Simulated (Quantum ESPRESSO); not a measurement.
# K$_{2}$AlTlF$_{6}$ (Fm-3m) under strain

```xyz
10
Lattice="0.0000 4.4762 4.4762 4.4762 0.0000 4.4762 4.4762 4.4762 0.0000" Properties=species:S:1:pos:R:3 pbc="T T T"
K      6.7143     6.7143     6.7143
K      2.2381     2.2381     2.2381
Al     0.0000     0.0000     0.0000
Tl     4.4762     4.4762     4.4762
F      1.8366     4.4762     4.4762
F      7.1158     4.4762     4.4762
F      4.4762     1.8366     4.4762
F      4.4762     7.1158     4.4762
F      4.4762     4.4762     1.8366
F      4.4762     4.4762     7.1158
```
Geometry: a computed entry of the Materials Project; it was not checked against measured cells. It is K2AlTlF6 in Fm-3m; whether this form has been observed was not checked. Stability against distortions was not tested.

Isotropic strain: all lattice vectors are scaled together, so the volume changes by about three times as much; fractional positions kept.

Method: field gradients by a PBE PAW density (pw.x of a modified build of Quantum ESPRESSO, JTH datasets) with the all-electron reconstruction of Petrilli and co-workers, 22.5 Ha, k-mesh 5×5×5 through Γ. Values are those of the named site's first atom. Cores are frozen. Against all-electron runs on small test molecules, this scheme's |Vzz| missed by +10 % on K, −7 % on Al, −6 to +4 % (−29 % in KF) on F. Tl had no test against all-electron runs. Spin–orbit coupling is left out, a limit on Tl. Static lattice: thermal averaging is not included.

Unchanged cell: Vzz F (a.u.) = 0.666.

Task: How do these values move along the path (lattice scale factor: 0.98, 1.02)?

Result: 
| lattice scale factor | Vzz F (a.u.) |
|---|---|
| 0.98 | 0.604 |
| 1 | 0.666 |
| 1.02 | 0.724 |
